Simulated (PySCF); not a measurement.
trifluoroiodomethane (CF₃I), singlet, at a GFN2-xTB geometry (all electrons, no relativity), with bond 5-2 at 1.5 times its length; PBE/STO-3G in PySCF.

PySCF was given this input:
```python
from pyscf import gto, scf, dft

mol = gto.Mole()
mol.atom = '''
    F    -1.665358    1.188752   -0.236408
    C    -1.182197   -0.023551   -0.030908
    F    -1.667417   -0.476626    1.111300
    F    -1.605462   -0.810502   -1.004000
    I     2.049702    0.040833    0.053588
'''
mol.basis = 'sto-3g'
mol.charge = 0
mol.spin = 0
mol.verbose = 4
mol.build()

mf = dft.RKS(mol)
mf.xc = 'pbe'
mf.kernel()
mo_i, mo_e, stable_i, stable_e = mf.stability(internal=True, external=True, return_status=True, nroots=6, tol=1e-6)
print('internally stable:', stable_i, ' externally stable:', stable_e)
if not stable_e:
    umf = mf.to_uhf() if not hasattr(mf, 'xc') else mf.to_uks()
    umf.scf_summary = {}
    umf.kernel(umf.make_rdm1(mo_e, umf.mo_occ))
```

Q: Predict the main parts of the log of this PySCF run.

A: 
```
PySCF version 2.14.0

[INPUT] verbose = 4
[INPUT] num. atoms = 5
[INPUT] num. electrons = 86
[INPUT] charge = 0
[INPUT] spin (= nelec alpha-beta = 2S) = 0
[INPUT] symmetry False subgroup None
[INPUT] Mole.unit = angstrom
[INPUT] Symbol           X                Y                Z      unit          X                Y                Z       unit  Magmom
[INPUT]  1 F     -1.665358000000   1.188752000000  -0.236408000000 AA   -3.147070519353   2.246415710029  -0.446746373656 Bohr   0.0
[INPUT]  2 C     -1.182197000000  -0.023551000000  -0.030908000000 AA   -2.234028555282  -0.044504939960  -0.058407655058 Bohr   0.0
[INPUT]  3 F     -1.667417000000  -0.476626000000   1.111300000000 AA   -3.150961465444  -0.900692603847   2.100052642229 Bohr   0.0
[INPUT]  4 F     -1.605462000000  -0.810502000000  -1.004000000000 AA   -3.033883483396  -1.531626803412  -1.897285029063 Bohr   0.0
[INPUT]  5 I      2.049702000000   0.040833000000   0.053588000000 AA    3.873375416973   0.077163186844   0.101266643563 Bohr   0.0

nuclear repulsion = 371.160231065326
number of shells = 23
number of NR pGTOs = 141
number of NR cGTOs = 47
basis = sto-3g
ecp = {}

******** <class 'pyscf.dft.rks.RKS'> ********
method = RKS
initial guess = minao
damping factor = 0
level_shift factor = 0
DIIS = <class 'pyscf.scf.diis.CDIIS'>
diis_start_cycle = 1
diis_space = 8
diis_damp = 0
SCF conv_tol = 1e-09
SCF conv_tol_grad = None
SCF max_cycles = 50
direct_scf = True
direct_scf_tol = 1e-13
XC library pyscf.dft.libxc version 7.1.2
    S. Lehtola, C. Steigemann, M. J. T. Oliveira, and M. A. L. Marques,  SoftwareX 7, 1–5 (2018)
XC functionals = pbe
    J. P. Perdew, K. Burke, and M. Ernzerhof,  Phys. Rev. Lett. 77, 3865 (1996)
    J. P. Perdew, K. Burke, and M. Ernzerhof,  Phys. Rev. Lett. 78, 1396 (1997)
    J. P. Perdew, K. Burke, and M. Ernzerhof,  Phys. Rev. Lett. 77, 3865 (1996)
    J. P. Perdew, K. Burke, and M. Ernzerhof,  Phys. Rev. Lett. 78, 1396 (1997)
radial grids:
    Treutler-Ahlrichs [JCP 102, 346 (1995); DOI:10.1063/1.469408] (M4) radial grids

becke partition: Becke, JCP 88, 2547 (1988); DOI:10.1063/1.454033
pruning grids: <function nwchem_prune>
grids dens level: 3
symmetrized grids: False
atomic radii adjust function: <function treutler_atomic_radii_adjust>
small_rho_cutoff = 0
Set gradient conv threshold to 3.16228e-05
Initial guess from minao.
tot grids = 78864
init E= -7163.66867759919
cycle= 1 E= -7184.2822418038  delta_E= -20.6  |g|= 0.773  |ddm|= 2.95
cycle= 2 E= -7175.08707647244  delta_E=  9.2  |g|= 1.43  |ddm|= 7.89
cycle= 3 E= -7184.42514421418  delta_E= -9.34  |g|= 0.302  |ddm|= 7.83
cycle= 4 E= -7184.22504834645  delta_E=  0.2  |g|= 0.376  |ddm|= 3.47
cycle= 5 E= -7184.42152440981  delta_E= -0.196  |g|= 0.417  |ddm|= 0.895

cycle= 6 E= -7184.08859643707  delta_E= 0.333  |g|= 0.164  |ddm|=  3.6
cycle= 7 E= -7184.4801000664  delta_E= -0.392  |g|= 0.272  |ddm|= 3.67
cycle= 8 E= -7184.55339287016  delta_E= -0.0733  |g|= 0.238  |ddm|= 0.615
cycle= 9 E= -7184.62392567265  delta_E= -0.0705  |g|= 0.0649  |ddm|= 0.831
cycle= 10 E= -7184.62761875676  delta_E= -0.00369  |g|= 0.0111  |ddm|= 0.187
cycle= 11 E= -7184.62769476655  delta_E= -7.6e-05  |g|= 0.00384  |ddm|= 0.0435
cycle= 12 E= -7184.62770731425  delta_E= -1.25e-05  |g|= 4.68e-05  |ddm|= 0.0125
cycle= 13 E= -7184.62770702822  delta_E= 2.86e-07  |g|= 0.00057  |ddm|= 0.00286
cycle= 14 E= -7184.62770724704  delta_E= -2.19e-07  |g|= 0.000293  |ddm|= 0.00142
cycle= 15 E= -7184.62770731964  delta_E= -7.26e-08  |g|= 4.91e-05  |ddm|= 0.00114
cycle= 16 E= -7184.62770732018  delta_E= -5.46e-10  |g|= 4.37e-05  |ddm|= 0.000203
cycle= 17 E= -7184.62770732187  delta_E= -1.68e-09  |g|= 7.2e-06  |ddm|= 0.000178
cycle= 18 E= -7184.62770732191  delta_E= -4.64e-11  |g|= 8.98e-09  |ddm|= 2.4e-05
Extra cycle  E= -7184.62770732192  delta_E= -8.19e-12  |g|= 5.96e-08  |ddm|= 2.72e-07
converged SCF energy = -7184.62770732192
rhf_internal: lowest eigs of H = [0.16947191 0.16947239 0.68980002 0.79028479 0.79030036 1.05566532]
<class 'pyscf.dft.rks.RKS'> wavefunction is stable in the internal stability analysis

WARN: Not enough eigenvectors (len(x0)=1, nroots=6)

rhf_real2complex: lowest eigs of H = [0.03586328]
<class 'pyscf.dft.rks.RKS'> wavefunction is stable in the real -> complex stability analysis
rhf_external: lowest eigs of H = [0.0022645  0.00226464 0.01031982 0.14933599 0.1598378  0.15983945]
<class 'pyscf.dft.rks.RKS'> wavefunction is stable in the RHF/RKS -> UHF/UKS stability analysis
internally stable: True  externally stable: True
```
